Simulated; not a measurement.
# Sensitivity of the G0W0 gap of NaSnI2Br (perovskite-derived) (P4/mmm)

A base run on NaSnI2Br (perovskite-derived) (P4/mmm), then changed inputs.

Method: G0W0 on PBE, plane waves, PAW.

### 1. The structure

It takes space group P4/mmm (No. 123, tetragonal). The conventional cell has a = 6.202 Å, b = 6.202 Å, c = 5.739 Å, α = 90.00°, β = 90.00°, γ = 90.00°. Nearest to Na lie 8 I at 4.23 Å. Sn has 2 Br at 2.87 Å and 4 I at 3.10 Å nearest. I has 2 Sn at 3.10 Å nearest. Nearest to Br lie 2 Sn at 2.87 Å. It derives from NaSnBr3. Farther neighbours and most contacts between anions are not listed.

As a file:

```cif
data_structure
_symmetry_space_group_name_H-M 'P 1'
_symmetry_Int_Tables_number 1
_cell_length_a 6.2021
_cell_length_b 6.2021
_cell_length_c 5.7392
_cell_angle_alpha 90.000
_cell_angle_beta 90.000
_cell_angle_gamma 90.000
_cell_volume 220.76
loop_
_atom_site_label
_atom_site_type_symbol
_atom_site_fract_x
_atom_site_fract_y
_atom_site_fract_z
_atom_site_occupancy
Na1 Na 0.00000 0.00000 0.00000 1
Sn2 Sn 0.50000 0.50000 0.50000 1
I3 I 0.00000 0.50000 0.50000 1
Br4 Br 0.50000 0.50000 0.00000 1
I5 I 0.50000 0.00000 0.50000 1
```

The structure was relaxed with PBE-D3(BJ). The runs that relaxed it are not among those shown. Spin-orbit coupling is left out unless a step names it. The default PAW set here is soft_2. Its files were made with PBE.

### 2. The base run: 2×2×2 mesh, 658 empty bands, screening to 120 eV

Now the one-shot GW correction: screening in the RPA, then the self-energy of the levels asked for.

The input, input.yaml:

```yaml
crystal:
  lattice:
    - [6.2020574815, 0.0, 0.0]
    - [0.0, 6.2020574815, 0.0]
    - [0.0, 0.0, 5.7391919964]
  atoms:
    - { symbol: Na, position: [0.0, 0.0, 0.0] }
    - { symbol: Sn, position: [0.5, 0.5, 0.5] }
    - { symbol: I, position: [0.0, 0.5, 0.5] }
    - { symbol: Br, position: [0.5, 0.5, 0.0] }
    - { symbol: I, position: [0.5, 0.0, 0.5] }
kpoints:
  mp_grid: { grid: [2, 2, 2] }
hamiltonian:
  xc: pbe
scf:
  occupations: { method: fixed }
gw:
  n_empty_bands: 658
  ecut_chi: 120.0
  qp_bands: [v2, c2]
  qp_kpoints: band_edges
  screening: { model: contour_deformation }
```

Run with:

```sh
dft run input.yaml --threads 4 --pin off --max-ram 17510MiB --backend cpu --events-out ev --progress --plain --runs-dir out
```

Numbers of over 12 decimals in the logs are rounded to 6 here.

Log:

```text
Engine: dft, aarch64-unknown-linux-gnu
Pseudopotentials: kind: paw
Pseudopotential: Na, paw, valence charge 9, recommended cutoff 420 eV (normal), Na.paw
Pseudopotential: Sn, paw, valence charge 14, recommended cutoff 420 eV (normal), Sn.paw
Pseudopotential: I, paw, valence charge 17, recommended cutoff 420 eV (normal), I.paw
Pseudopotential: Br, paw, valence charge 7, recommended cutoff 420 eV (normal), Br.paw
Functional definition: PBE
  parameter kappa = 0.804
  parameter beta = 0.066725
  exchange = pbe_x(kappa = kappa, mu = beta*pi^2/3)
  correlation = pbe_c(beta = beta)
Crystal: 5 atoms, lattice volume = 220.761 Å³
Basis set: ecut = 420 eV, 4319 PW (Γ)
Bands: 39, of which v1, the nominal top of the filled ones, is band 32 counted from 1 (31 counted from 0)
Symmetry: 16 space group operations
Space group: P4/mmm (ITA 123), of the structure as read, at distance tolerance 6.0e-5 Å
k-points: 6 of 8
Non-local potential: Na, projectors of the file, l = 0: 3, l = 1: 2, l = 2: 1
Non-local potential: Sn, projectors of the file, l = 0: 2, l = 1: 2, l = 2: 2, l = 3: 2
Non-local potential: I, projectors of the file, l = 0: 2, l = 1: 2, l = 2: 2, l = 3: 2
Non-local potential: Br, projectors of the file, l = 0: 2, l = 1: 2, l = 2: 2
PAW form: soft (Blöchl's): semilocal exchange-correlation on the pseudo side does not see the compensation charge
PAW one-centre angular grid: Na, 110 points (default); XC on 64 Gauss nodes
PAW one-centre angular grid: Sn, 590 points (default); XC on 64 Gauss nodes
PAW one-centre angular grid: I, 590 points (default); XC on 64 Gauss nodes
PAW one-centre angular grid: Br, 110 points (default); XC on 64 Gauss nodes
Initial density: superposition of atomic densities (neutral atoms: chi_scale 0, normalization atom), corrected by the library's trained network
Initial wavefunctions: pseudopotential atomic-orbital guess
Functional: x = pbe(κ = 0.804, μ = 0.219515), c = pbe(β = 0.066725)
SCF iter   1: F=—  HF=-25322.391536 eV  |F-HF|=—  |Δ(HF+E_count)|=         —  Δρ=5.05e-3  dr2=9.35e-2  ethr=1.77e-3  ⟨swp⟩=5.0  Hψ=835  notcnv=0  defer=28
preconditioner: auto → Resta (q_TF=auto, 2.220 Å⁻¹)  ε∞=3.2  [insulator: Δε(μ)=0.212 eV  Ē_g=8.184 eV  n_scr=32 (ndim 8)  ℏωp=12.2 eV  f_vac=0.260  ε∞_Penn≈3.2]
SCF iter   2: F=—  HF=-25322.368996 eV  |F-HF|=—  |Δ(HF+E_count)|=   2.25e-2  Δρ=2.61e-3  dr2=2.37e-2  ethr=1.46e-4  ⟨swp⟩=2.8  Hψ=331  notcnv=0  defer=30
SCF iter   3: F=—  HF=-25322.363889 eV  |F-HF|=—  |Δ(HF+E_count)|=   5.11e-3  Δρ=4.21e-4  dr2=7.05e-4  ethr=3.70e-5  ⟨swp⟩=3.0  Hψ=355  notcnv=0  defer=30
SCF iter   4: F=—  HF=-25322.363872 eV  |F-HF|=—  |Δ(HF+E_count)|=   1.78e-5  Δρ=1.28e-4  dr2=8.19e-5  ethr=1.10e-6  ⟨swp⟩=2.0  Hψ=359  notcnv=0  defer=30
[...]
SCF 1 converged in 7 iterations: F = -25322.363885 eV  dr2 = 8.16e-8
[...]
NSCF: frozen V_eff on 6 k-points
G₀W₀ screening: q 1/6
[... further progress lines ...]
SCF converged after 7 iterations
Free energy (F): -25322.363885 eV
Harris-Foulkes:  -25322.363885 eV  (|F-HF|=1.62e-8)
Internal energy: -25322.363885 eV  (E = F + TS)
E sigma→0 (E₀):  -25322.363885 eV
Fermi energy:    4.223945 eV
--- Per-component energies (eV) ---
  E_band       = -1278.939992
  E_kinetic    = 817.336092
  E_local      = -8001.780777  (includes V_loc(G=0)·N_el)
  E_nonlocal   = -28.874860
  E_hartree    = 3836.928997
  E_xc         = -943.401799
  E_vxc        = -507.627091  (∫ρ·V_xc dr)
  E_paw        = -16273.606508  (= ΣΔE_a)
  E_vpaw       = -1231.847811  (= ΣTr[D̂ρ^β])
  E_aug_tail   = -0.000092  (compensation charges beyond the density's cutoff)
  E_ewald      = -4728.964939
  E_smearing   = -0.000000  (= −TS)
  E_closure    = 0.000000  (closes the sum)
  Σ components = -25322.363885   (vs F -25322.363885, Δ=0.00e0)
--- Band table (eV; the first three rows and the last of 6) ---
  k-point 0: bands = [... 28 lower, 1.6861, 1.7538, 1.7538, 1.7989, 4.8441, 8.0757, 8.1455, 8.5589, ... 3 higher]
  k-point 1: bands = [... 28 lower, 1.5794, 1.7607, 1.7607, 2.3534, 5.4372, 6.4995, 6.8447, 8.2811, ... 3 higher]
  k-point 2: bands = [... 28 lower, 1.5099, 1.5293, 1.7538, 2.4863, 5.0468, 6.1703, 7.1077, 8.4271, ... 3 higher]
  k-point 5: bands = [... 28 lower, 2.1224, 2.1224, 2.3072, 4.2239, 4.3529, 4.3529, 4.6404, 5.3137, ... 3 higher]
--- G₀W₀: contour deformation, 9 samples at zero and on the imaginary axis and 1 off it, 8 q-points, 658 empty bands' worth ---
  eigenvalues of the whole cell's RPA ε∞ on this k-mesh (on a slab, of 1 + 4πα/V) = 173.5000, 4410.9190, 4410.9190; static W/v taken at q = 0 is -0.000388
  bands read: the sum over 690 bands ends inside a degenerate multiplet in 2 slots, whose members it reads at an even weight; the widest, k=0: bands 690 to 691 (counted from 1) at 1/2 each
  gw.qp_kpoints: band_edges: 6 of 6 stored k-points solved, in 1 pass; an edge of the gap read off the rows below is read off those points alone
    ik  band        ε_KS         Σx   Σc(E_QP)       V_xc       Z   E_QP_lin       E_QP  E_QP is
     0    31      1.7538   -17.0049     2.3413   -13.8556  0.7316     0.9281     0.9458  root
     0    32      1.7989   -17.0491     2.4266   -13.7627  0.7279     0.9220     0.9392  root
     0    33      4.8441    -2.6465    -3.2982    -5.9234  0.8034     4.8228     4.8227  root
     0    34      8.0757    -4.1272    -3.8921    -7.9335  0.7733     7.9902     7.9898  root
     1    31      1.7607   -16.9254     2.3421   -13.7635  0.7294     0.9239     0.9409  root
     1    32      2.3534   -19.1828     2.0717   -16.4785  0.7280     1.7095     1.7209  root
     1    33      5.4372    -7.2919    -4.1437   -11.5857  0.7542     5.5881     5.5874  root
     1    34      6.4995    -4.9637    -3.5716    -8.7330  0.7774     6.6980     6.6971  root
[...]
5    31      2.3072   -17.4937     2.2062   -14.4808  0.7375     1.4871     1.5006  root
     5    32      4.2239   -17.8084     0.9611   -16.3340  0.7468     3.7088     3.7106  root
     5    33      4.3529    -7.7883    -3.8325   -11.6879  0.7579     4.4201     4.4200  root
     5    34      4.3529    -7.7883    -3.8325   -11.6879  0.7579     4.4201     4.4200  root
```

It took 2.4 min on 4 threads of Arm Neoverse V1, shared host; peak memory 3.6 GiB; 9.4 min of CPU time.

Numbers from this step:

```
bands summed                                 : 690
RPA ε∞ on this mesh (eigenvalues)            : 173.5, 4411, 4411
plane waves in the screening matrix          : 691
q-points in the mesh                         : 8
G0W0 gap on the mesh                         : 0.7095 eV
k of the valence top                         : -0.5, -0.5, -0.5
k of the conduction bottom                   : -0.5, -0.5, -0.5
starting gap on the mesh                     : 0.1290 eV
Z at the valence top                         : 0.7468
Z at the conduction bottom                   : 0.7579
least direct G0W0 gap on the computed points : 0.7095 eV
```

The gap on the mesh goes from 0.13 eV to 0.71 eV, a correction of +0.58 eV. Between the two edge states, bare exchange in place of the xc potential would open the gap by 5.37 eV, and correlation takes back 4.79 eV.

### 3. Variant: wider window of levels

Changes to input.yaml since step 2:

```diff
@@ -18,6 +18,6 @@
 gw:
-  n_empty_bands: 658
-  ecut_chi: 120.0
-  qp_bands: [v2, c2]
-  qp_kpoints: band_edges
+  n_empty_bands: 501
+  ecut_chi: 100
+  qp_bands: [v8, c4]
+  qp_kpoints: [[0, 0, 0]]
   screening: { model: contour_deformation }
```

Log:

```text
[...]
Crystal: 5 atoms, lattice volume = 220.761 Å³
Basis set: ecut = 420 eV, 4319 PW (Γ)
Bands: 39, of which v1, the nominal top of the filled ones, is band 32 counted from 1 (31 counted from 0)
Symmetry: 16 space group operations
[...]
k-points: 6 of 8
[...]
SCF iter   1: F=—  HF=-25322.391536 eV  |F-HF|=—  |Δ(HF+E_count)|=         —  Δρ=5.05e-3  dr2=9.35e-2  ethr=1.77e-3  ⟨swp⟩=5.0  Hψ=835  notcnv=0  defer=28
[...]
SCF iter   7: F=-25322.363885 eV  HF=-25322.363885 eV  |F-HF|=1.62e-8  |Δ(HF+E_count)|=   6.83e-7  Δρ=5.28e-6  dr2=8.16e-8  ethr=1.56e-10  ⟨swp⟩=11.5  Hψ=1364  notcnv=0
SCF 1 converged in 7 iterations: F = -25322.363885 eV  dr2 = 8.16e-8
[...]
NSCF: frozen V_eff on 6 k-points
G₀W₀ screening: q 1/6
[... further progress lines ...]
SCF converged after 7 iterations
Free energy (F): -25322.363885 eV
[...]
Internal energy: -25322.363885 eV  (E = F + TS)
E sigma→0 (E₀):  -25322.363885 eV
Fermi energy:    4.223945 eV
[...]
--- Band table (eV; the first three rows and the last of 6) ---
  k-point 0: bands = [... 28 lower, 1.6861, 1.7538, 1.7538, 1.7989, 4.8441, 8.0757, 8.1455, 8.5589, ... 3 higher]
  k-point 1: bands = [... 28 lower, 1.5794, 1.7607, 1.7607, 2.3534, 5.4372, 6.4995, 6.8447, 8.2811, ... 3 higher]
  k-point 2: bands = [... 28 lower, 1.5099, 1.5293, 1.7538, 2.4863, 5.0468, 6.1703, 7.1077, 8.4271, ... 3 higher]
  k-point 5: bands = [... 28 lower, 2.1224, 2.1224, 2.3072, 4.2239, 4.3529, 4.3529, 4.6404, 5.3137, ... 3 higher]
[...]
0    25     -0.7841   -16.0305     3.0473   -12.3117  0.6893    -1.4717    -1.4557  root
     0    26     -0.7841   -16.0305     3.0473   -12.3117  0.6893    -1.4717    -1.4557  root
     0    27      1.4808   -18.6421     3.0024   -14.8512  0.7139     0.6786     0.6923  root
     0    28      1.4808   -18.6421     3.0024   -14.8512  0.7139     0.6786     0.6923  root
     0    29      1.6861   -17.1222     2.5404   -13.8134  0.7289     0.9001     0.9176  root
     0    30      1.7538   -17.0049     2.4088   -13.8556  0.7319     0.9980     1.0133  root
     0    31      1.7538   -17.0049     2.4088   -13.8556  0.7319     0.9980     1.0133  root
     0    32      1.7989   -17.0491     2.4918   -13.7627  0.7282     0.9893     1.0043  root
     0    33      4.8441    -2.6465    -3.2858    -5.9234  0.8035     4.8352     4.8352  root
     0    34      8.0757    -4.1272    -3.8709    -7.9335  0.7734     8.0112     8.0110  root
     0    35      8.1455    -2.5843    -3.5073    -5.8900  0.7878     7.9454     7.9439  root
     0    36      8.5589    -4.0761    -3.9459    -7.9806  0.7692     8.5178     8.5175  root
```

The job ended after 78 s (4 threads; peak memory 2.6 GiB; 4.9 min of CPU time).

Absolute levels on the run's own zero. QP, by row:

| k index | band | KS (eV) | Sigma_x (eV) | Sigma_c (eV) | Vxc (eV) | Z | QP linearised (eV) | QP (eV) | source | doubts |
| --- | --- | --- | --- | --- | --- | --- | --- | --- | --- | --- |
| 0 | 25 | -0.7841 | -16.03 | 3.047 | -12.31 | 0.6893 | -1.472 | -1.456 | root |  |
| 0 | 26 | -0.7841 | -16.03 | 3.047 | -12.31 | 0.6893 | -1.472 | -1.456 | root |  |
| 0 | 27 | 1.481 | -18.64 | 3.002 | -14.85 | 0.7139 | 0.6786 | 0.6923 | root |  |
| 0 | 28 | 1.481 | -18.64 | 3.002 | -14.85 | 0.7139 | 0.6786 | 0.6923 | root |  |
| 0 | 29 | 1.686 | -17.12 | 2.54 | -13.81 | 0.7289 | 0.9001 | 0.9176 | root |  |
| 0 | 30 | 1.754 | -17 | 2.409 | -13.86 | 0.7319 | 0.998 | 1.013 | root |  |
| 0 | 31 | 1.754 | -17 | 2.409 | -13.86 | 0.7319 | 0.998 | 1.013 | root |  |
| 0 | 32 | 1.799 | -17.05 | 2.492 | -13.76 | 0.7282 | 0.9893 | 1.004 | root |  |
| 0 | 33 | 4.844 | -2.647 | -3.286 | -5.923 | 0.8035 | 4.835 | 4.835 | root |  |
| 0 | 34 | 8.076 | -4.127 | -3.871 | -7.934 | 0.7734 | 8.011 | 8.011 | root |  |
| 0 | 35 | 8.146 | -2.584 | -3.507 | -5.89 | 0.7878 | 7.945 | 7.944 | root |  |
| 0 | 36 | 8.559 | -4.076 | -3.946 | -7.981 | 0.7692 | 8.518 | 8.518 | root |  |

Against the base:

| setting | base | variant |
| --- | --- | --- |
| empty bands | 658 | 501 |
| screening cutoff (eV) | 120.0 | 100 |
| levels asked | v2 to c2 | v8 to c4 |
| points asked | band edges | [[0, 0, 0]] |

### 4. Outcome

```json
{"base": "0.71 eV, 2.4 min", "wider window of levels": "direct gap at the listed points 3.82 eV, 78 s"}
```

**Reading.** Wider window of levels: only the listed points were computed; the least direct gap there is 3.82 eV, with empty bands, screening cutoff, levels asked and points asked changed against the base. All runs here use a coarse mesh and modest cutoffs; they test settings and are not final values. The 2×2×2 mesh is coarse for this cell (its supercell is 11 Å along the shortest edge). The RPA ε∞ on it, from the PBE start, is 173.50 and 4410.92; such meshes misread the long-range screening, most where the gap is narrow. On this mesh the RPA ε∞ passes 90, more than nearly any semiconductor shows; a coarse mesh does this where one point with a narrow direct gap carries much weight. The screening is then too strong, and the G0W0 gap should not be taken as the material's. The many-body steps are scalar-relativistic: spin-orbit coupling is not in them.

[Paths, hosts, dates, memory and timing lines, banners, echoed tables and standing remarks are left out of the program output.]

[Logs are printed without paths, hosts, clocks, repeated set-up lines and the standing remarks that a program may print on its own settings, such as how far it seeks lower states.]

[Runs of the session that timed out or met a known fault of the program may be left out.]

[Cells called generated may have been cut or substituted from an entry of the Crystallography Open Database or the Materials Project.]

[Hosts, paths, dates, database ids (printed as entryN), source tags and the programs' standing remarks are cut or masked in the printed files.]
